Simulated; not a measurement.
# Phonons of TaInCu in the AlB2 type, part 2 of 3

Question: is the lattice of TaInCu in the AlB2 type stable, and if so, what are its coupling constant and resistivity?

DFT PBEsol, scalar-relativistic, plane waves, PAW; PAW set soft_1.

So far. Step 2 (Relaxing cell and atoms): The largest force is now zero by symmetry and the largest stress component 0.012 GPa.

The structure was built from a prototype and need not be the compound's stable phase.

### Step 3. Relaxation

The relaxation is repeated from the new cell as a check.

Contents of input.yaml:

```yaml
crystal:
  lattice:
    - [4.3859663357, 3.2063e-06, 0.0]
    - [-2.1929859446, 3.7983566638, 0.0]
    - [0.0, 0.0, 2.9863404651]
  atoms:
    - { symbol: Ta, position: [0.0, 0.0, 0.0] }
    - { symbol: In, position: [0.3333333333, 0.6666666667, 0.5] }
    - { symbol: Cu, position: [0.6666666667, 0.3333333333, 0.5] }
kpoints:
  mp_grid: { grid: [9, 9, 10] }
hamiltonian:
  xc: pbesol
  pseudopotentials: { kind: paw, paw: { folder: soft_1 }, xc_functional: pbe }
scf:
  occupations: { method: gaussian, width: 0.1 }
output:
  forces: true
  stress: true
  eigenvalues: true
relax:
  adjacent_minimum: "off"
  f_tol: 0.005
  max_steps: 80
  cell: { stress_tol: 0.05 }
```

Started as:

```bash
$ dft run input.yaml --threads 4 --pin off --max-ram 12288MiB --backend cpu --events-out ev --progress --plain --runs-dir out
```

Numbers of over 12 decimals in the logs are rounded to 6 here.

The program printed:

```text
[the first part of the log is left out]
  E_paw        = -14095.601373  (= ΣΔE_a)
  E_vpaw       = -1118.120639  (= ΣTr[D̂ρ^β])
  E_aug_tail   = 0.001226  (compensation charges beyond the density's cutoff)
  E_ewald      = -5570.096312
  E_core_change = 0.655819  (= ΣΔE_core)
  E_smearing   = -0.009112  (= −TS)
  E_closure    = -0.000000  (closes the sum)
  Σ components = -21920.961661   (vs F -21920.961661, Δ=0.00e0)
[...]
--- Stress (GPa, compression-positive) ---
       -0.002239      -0.000000       0.000000
       -0.000000      -0.002239       0.000000
        0.000000       0.000000       0.000761
  P = ⅓ Tr σ = -0.0012 GPa (-0.012 kbar)
--- Band table (eV; the first three rows and the last of 72) ---
[...]
--- Relaxed structure (4 steps of the walk, 4 accepted, 1 SCFs on fresh bases) ---
[...]
cell:  # Å, volume = 49.7563 Å³
    - [4.389055, 3.208565187686874e-6, 0]
    - [-2.194530, 3.801031, 0]
    - [0, 0, 2.982464]
  atoms:
    - { symbol: Ta, position: [0, 0, 0] }
    - { symbol: In, position: [0.333333, 0.666667, 0.500000] }
    - { symbol: Cu, position: [0.666667, 0.333333, 0.500000] }
```

Wall time 12 s (4 threads of Intel Xeon Platinum 8559C (Emerald Rapids), shared host); peak memory 0.52 GiB.

Relaxation path:

```
step  energy less that of the first step (eV)  largest force component (eV/Å)  pressure (GPa)  volume (Å³)
   1                                   0.0000                          0.0000            0.02        49.75
   2                                   0.0000                          0.0000            0.18        49.70
   3                                  -0.0001                          0.0000           -0.08        49.78
   4                                  -0.0001                          0.0000            0.00        49.76
   5                                  -0.0001                          0.0000            0.00        49.76
```

The log counts 1 steps on a newly chosen plane-wave basis, not all of them marked here; energy and pressure can jump at such steps.

```
conventional cell, symmetrised  before  after  change
                         a (Å)   4.386  4.389  +0.1 %
                         b (Å)   4.386  4.389  +0.1 %
                         c (Å)   2.986  2.982  -0.1 %
              volume (Å³/atom)   16.58  16.59  +0.0 %
```

The relaxed structure:

```xyz
3
Lattice="4.3891 0.0000 0.0000 -2.1945 3.8010 0.0000 0.0000 0.0000 2.9825" Properties=species:S:1:pos:R:3 pbc="T T T"
Ta    0.0000    0.0000    0.0000
In    0.0000    2.5340    1.4912
Cu    2.1945    1.2670    1.4912
```

Numbers from this step:

| Property | Result |
| --- | --- |
| pressure | -0.001239 GPa |
| volume per atom | 16.59 Å³/atom |

The largest force is now zero by symmetry and the largest stress component 0.0022 GPa.

### Step 4. Relaxing tightly for phonons

No force is left; the cell is relaxed once more with another smearing and tight thresholds.

input.yaml, the sections that differ from step 3:

```yaml
crystal:
  lattice:
    - [4.3890548596, 3.2086e-06, 0.0]
    - [-2.1945302085, 3.8010314027, 0.0]
    - [0.0, 0.0, 2.9824644557]
  atoms:
    - { symbol: Ta, position: [0.0, 0.0, 0.0] }
    - { symbol: In, position: [0.3333333333, 0.6666666667, 0.5] }
    - { symbol: Cu, position: [0.6666666667, 0.3333333333, 0.5] }
scf:
  occupations: { method: methfessel_paxton, width: 0.2 }
relax:
  adjacent_minimum: "off"
  f_tol: 0.001
  max_steps: 60
  cell: { stress_tol: 0.01 }
# kpoints, hamiltonian, output: as in step 3
```

The program printed:

```text
[the first part of the log is left out]
  E_paw        = -14095.601719  (= ΣΔE_a)
  E_vpaw       = -1118.122063  (= ΣTr[D̂ρ^β])
  E_aug_tail   = 0.001225  (compensation charges beyond the density's cutoff)
  E_ewald      = -5570.198867
  E_core_change = 0.655819  (= ΣΔE_core)
  E_smearing   = -0.000226  (= −TS)
  E_closure    = -0.000000  (closes the sum)
  Σ components = -21920.956676   (vs F -21920.956676, Δ=0.00e0)
[...]
--- Stress (GPa, compression-positive) ---
       -0.000158      -0.000000       0.000000
       -0.000000      -0.000158       0.000000
        0.000000       0.000000      -0.000072
  P = ⅓ Tr σ = -0.0001 GPa (-0.001 kbar)
--- Band table (eV; the first three rows and the last of 72) ---
[...]
--- Relaxed structure (4 steps of the walk, 4 accepted, 1 SCFs on fresh bases) ---
[...]
cell:  # Å, volume = 49.7517 Å³
    - [4.388450, 3.20814078018585e-6, 0.0]
    - [-2.194228, 3.800507, 0.0]
    - [0.0, 0.0, 2.983013]
  atoms:
    - { symbol: Ta, position: [0, 0, 0.0] }
    - { symbol: In, position: [0.333333, 0.666667, 0.5] }
    - { symbol: Cu, position: [0.666667, 0.333333, 0.5] }
```

Elapsed: 11 s, on 4 threads; peak memory 0.52 GiB; 42 s of CPU time.

Little changed from the start: no atom moved by 0.005 Å and no cell edge by 0.1 %.

Numbers from this step:

- pressure: -1.30e-4 GPa
- volume per atom: 16.58 Å³/atom

The largest force is now zero by symmetry and the largest stress component 1.6e-4 GPa, small enough for phonons.

### Step 5. Phonons: q 2×2×2, k 4×4×6

Before any scattering is computed, the phonons show whether the structure is a minimum.

Contents of input.yaml:

```yaml
crystal:
  lattice:
    - [4.3884496785, 3.2081e-06, 0.0]
    - [-2.1942276176, 3.8005073007, 0.0]
    - [0.0, 0.0, 2.9830128483]
  atoms:
    - { symbol: Ta, position: [0.0, 0.0, 0.0] }
    - { symbol: In, position: [0.3333333333, 0.6666666667, 0.5] }
    - { symbol: Cu, position: [0.6666666667, 0.3333333333, 0.5] }
kpoints:
  mp_grid: { grid: [4, 4, 6] }
hamiltonian:
  xc: pbesol
  pseudopotentials: { kind: paw, paw: { folder: soft_1 }, xc_functional: pbe }
scf:
  occupations: { method: methfessel_paxton, width: 0.2 }
output:
  eigenvalues: true
phonons:
  method: dfpt
  qmesh: [2, 2, 2]
  temperatures: { t_max: 1000, t_step: 50 }
  qpath:
    path:
      - [[0.0, 0.0, 0.0], [0.5, 0.0, 0.0], [0.33333333, 0.33333333, 0.0], [0.0, 0.0, 0.0], [0.0, 0.0, 0.5], [0.5, 0.0, 0.5], [0.33333333, 0.33333333, 0.5], [0.0, 0.0, 0.5]]
      - [[0.5, 0.0, 0.5], [0.5, 0.0, 0.0]]
      - [[0.33333333, 0.33333333, 0.5], [0.33333333, 0.33333333, 0.0]]
    npoints: 10
```

The program printed:

```text
[...]
Crystal: 3 atoms, lattice volume = 49.752 Å³
Basis set: ecut = 420 eV, 963 PW (Γ), exchange–correlation on 60×60×40 points (8 copies of the dense FFT grid, shifted against one another)
Bands: 27, of which v1, the nominal top of the filled ones, is band 23 counted from 1 (22 counted from 0)
Symmetry: 12 space group operations
k-points: 16 of 96 (time reversal used)
[...]
SCF iter   1: F=—  HF=-21929.401687 eV  |F-HF|=—  |Δ(HF+E_count)|=         —  Δρ=6.53e-1  dr2=1.83e2  ethr=3.10e-3  ⟨swp⟩=4.4  Hψ=1485  notcnv=0
[...]
SCF iter  15: F=-21920.960348 eV  HF=-21920.960348 eV  |F-HF|=7.28e-12  |Δ(HF+E_count)|=  3.64e-12  S|Δr|=    0.00e0  Δρ=5.59e-8  dr2=1.29e-12  ethr=1.00e-12  ⟨swp⟩=5.9  Hψ=1855  notcnv=0
the search or the solves at the SCF's close seem to have found levels that the self-consistency loop had missed (the run counts 1). By its estimate they hold under 1e-12 electrons; where the run keeps them, the occupations were computed again with them
SCF 1 converged in 15 iterations: F = -21920.960348 eV  dr2 = 1.29e-12
[...]
phonons: the bands overlap, so this run is a metal and interpolates without the dipole-dipole term. If the crystal is really an insulator or semiconductor, its LO-TO splitting is missing
NSCF: frozen V_eff on 16 k-points
[...]
DFPT response loops at q = (0, 0, 0) (fractional): preconditioner auto → Kerker (q_TF=auto, 2.683 Å⁻¹) (partly filled bands, converged f_vac=0.000); β = 1.00, the filter's whole step (`scf.mixing.beta` (0.50) is not read by the response loops under this deck's `scf.mixing.preconditioner`; to damp them name `kerker` or `kerker_dos`, under which they read `scf.mixing.beta`, and type it under 1.00, their step now; both keys bind the ground state too); Broyden in place of MSR1
[...]
SCF converged after 15 iterations
Stability not checked: this state was not tested for a lower state beside it, because cold or Methfessel-Paxton smearing, or corrected tetrahedra, fill the levels in a way that the test cannot read (fill_not_monotonic; see scf.lower_state_search)
Free energy (F): -21920.960348 eV
[...]
Internal energy: -21920.964872 eV  (E = F + TS)
E sigma→0 (E₀):  -21920.961479 eV
Entropy (-TS):   0.004524 eV (1.508 meV/atom)
Fermi energy:    16.515361 eV
[...]
--- Band table (eV; the first three rows and the last of 16) ---
  k-point 0: bands = [... 19 lower, 14.1959, 14.1959, 14.6971, 18.6870, 19.0519, 19.0519, 20.1995, 20.1995]
  k-point 1: bands = [... 19 lower, 14.8039, 14.8039, 15.3948, 17.5507, 17.5507, 18.9446, 20.4393, 22.0144]
  k-point 2: bands = [... 19 lower, 15.1573, 16.1369, 16.1369, 16.3395, 16.3395, 19.7640, 19.9608, 21.4492]
  k-point 15: bands = [... 19 lower, 14.2223, 14.4636, 15.1496, 15.4012, 17.7371, 18.8602, 20.0053, 20.6219]
--- Phonons (Γ-DFPT): 6 representative perturbations + reference (Σ response iterations 20) ---
  ASR residual: 6.051e-5 → 0.000e0 eV/Å²; symmetrization residual: 1.585e-5 eV/Å²
  ASR residual per site (eV/Å²): 4.93e-5 2.97e-5 6.05e-5
  Γ frequencies (cm⁻¹): 0.00 0.00 0.00 42.55 123.02 150.63 150.63 238.09 238.09
--- Phonons (arbitrary-q DFPT): 4 irreducible q on the 2×2×2 mesh ---
  q = [0.0000, 0.0000, 0.0000] (star 1, of the zone-centre solve; hermiticity 2.41e-6, symmetrization 1.53e-7): -0.00 -0.00 0.00 42.55 123.02 150.63 150.63 238.09 238.09
  q = [0.0000, 0.0000, -0.5000] (star 1, 6 solved perturbations in 168 linear systems a pass and spin channel, the states on 40 of 96 k-point pairs; hermiticity 6.11e-6, symmetrization 2.53e-7): -81.59 107.78 108.53 108.53 127.39 127.39 173.23 227.84 227.84
[...]
sum rule: each row above includes the acoustic sum rule's correction from the zone centre's row sums; it moved no ω² by more than (0.51 cm⁻¹)²
  mesh force constants: q→R imaginary residual 2.63e-17; ASR residual 6.051e-5 → 0.000e0 eV/Å²; symmetrization residual 7.105e-15 eV/Å²
  interpolated dispersion: 93 rows × 9 modes
  density of states and harmonic sums: on the 16×16×22 q-mesh, interpolated from the force constants of a 2×2×2 supercell (no non-analytic term)
  largest difference from the sums on the solved wave vectors: F 7.22e-2 eV, S 9.48e-5 and C_V 2.28e-5 eV/K
  zero-point energy: 0.071135 eV/cell   skipped modes (ω ≤ 0): 222, of them read as no rigid motion or as one in doubt: 219 (6.126e-1 modes/cell left out, lowest -81.59 cm⁻¹)   left out of the sums: 6.81e-2 of the cell's modes: C_V's classical limit lies that fraction below 3 k_B per atom; for a crystal, a wire or a layer, F and S can be off by more, and a phonons.interpolated_qmesh denser along its periods is the remedy for the sampling
```

Wall time 26 s (4 threads); peak memory 0.62 GiB; 93 s of CPU time.

This step gave:

- share of imaginary modes in the plain interpolation between solved wavevectors: 0.0661
- highest frequency, solved or plainly interpolated: 246.6 cm⁻¹

Solved on the 2×2×2 mesh alone; all other wavevectors are interpolated. Phonon branches along the path, in cm⁻¹:

```
    point  branch 1  branch 2  branch 3  branch 4  branch 5  branch 6  branch 7  branch 8  branch 9
        Γ         0         0         0        43       123       151       151       238       238
  halfway        44        47        53        85       116       141       145       229       243
        M        55        67        80       102       105       129       163       212       246
  halfway        57        71        83       100       105       118       176       210       245
        K        59        79        90        93        98       112       195       198       244
  halfway        50        50        58        94       113       134       150       227       243
        Γ         0         0         0        43       123       151       151       238       238
  halfway       -50        67        67        84       144       144       147       233       233
        A       -82       108       108       108       127       127       173       228       228
  halfway       -77        85       104       105       131       137       182       218       230
        L       -70        73        80       101       134       156       186       206       231
  halfway       -68        59        84       111       129       161       188       198       234
        H       -67        48        87       116       124       170       187       189       236
  halfway       -75        77       100       108       130       141       183       214       231
        A       -82       108       108       108       127       127       173       228       228
jump to L       -70        73        80       101       134       156       186       206       231
  halfway       -30        71        87        91       130       150       164       209       239
        M        55        67        80       102       105       129       163       212       246
jump to H       -67        48        87       116       124       170       187       189       236
  halfway       -24        68        83       100       112       158       186       191       240
        K        59        79        90        93        98       112       195       198       244
```

The phonon branches as a text plot (rows in cm⁻¹):

```
    240 |*********************          *****       *************
    226 |  ***       **       **********     *******
    212 |     ****  *               ***      **   ********
    199 |         **                   ***  *                 ***
    185 |        * *               *************  **      ****
    171 |       *   *          ****      ***    **  *     ***
    158 |     **     *        *       ***   *     ********   *
    144 |*****        *********     **       **      **
    130 |    ***     *    **   ***************************    **
    117 |****   ***** ****       ***     ****  **      ** ****  *
    103 |    *********        ***********    *******   ***  *****
     89 |   *    ***         **    * *  ****** *   ****   *******
     76 |  *  ******* *     *       ****     **   ********    * *
     62 |   ********** *   * *          *   *           ** ***  *
     48 |******      ***** **            ***           ** *   **
     35 | **          **  *
     21 |**             * *                           *
      7 |*              *
     -6 |                * *
    -20 |                                                    *
    -34 |                   *                        *
    -47 |                    *                      *      **
    -61 |                                ***       *      *
    -75 |                     ***********   *******
         Γ     M  K      Γ       A     L  H     A|L     M|H     K
```

Lowest modes at the softest wavevector of the mesh. The modes at q = (0.000, 0.000, 0.500) (shares of kinetic energy by element, %) (negative means imaginary):

```
mode  frequency (cm⁻¹)  Ta %  In %  Cu %
   1             -81.6     0     4    96
   2             107.8   100     0     0
   3             108.5     0    59    41
   4             108.5     0    59    41
   5             127.4   100     0     0
   6             127.4   100     0     0
```

Displacements in mode 1 (-81.6 cm⁻¹), the largest set to 1, in the home cell:
```
Ta1  0.00  0.00  0.00
In2  0.00  0.00 -0.16
Cu3  0.00  0.00  1.00
```

Displacements in mode 5 (127.4 cm⁻¹), the largest set to 1, in the home cell:
```
Ta1 0.00 1.00 0.00
In2 0.00 0.00 0.00
Cu3 0.00 0.00 0.00
```

Among the solved wavevectors the lowest mode, translations apart, is -81.6 cm⁻¹, imaginary.

[end of part 2 of 3]

[Logs are printed without paths, hosts, clocks, repeated set-up lines and the standing remarks that a program may print on its own settings, such as how far it seeks lower states.]

[Hosts, paths, dates, database ids (printed as entryN), source tags and the programs' standing remarks are cut or masked in the printed files.]
